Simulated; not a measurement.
Molecule: Si$_{2}$H$_{4}$ (charge +1, doublet). 
Geometry from a B3LYP-D3(BJ)/def2-TZVP optimisation:
```xyz
6

Si    -1.1190    -0.0475    -0.0088
Si     1.1190     0.0475     0.0088
H     -1.9058     1.1891    -0.1020
H     -1.7996    -1.3464     0.0730
H      1.9058    -1.1891     0.1020
H      1.7996     1.3464    -0.0730
```
Charge +1, spin multiplicity 2.

Basis-set convergence of Hartree-Fock and MP2 correlation energies (hartree) with the program. Valence correlation only, unless marked. Open shells are spin-unrestricted. Spin-orbit coupling is left out. No relativistic terms.

| basis | functions | E(HF) | E(corr, MP2) |
|---|---|---|---|
| def2-SVPD | 80 | -579.68976 | -0.16883 |
| def2-TZVPPD | 164 | [?] | [?] |

Some entries are withheld; supply them.


- def2-TZVPPD, E(HF): -579.89104
- def2-TZVPPD, E(corr, MP2): -0.20247
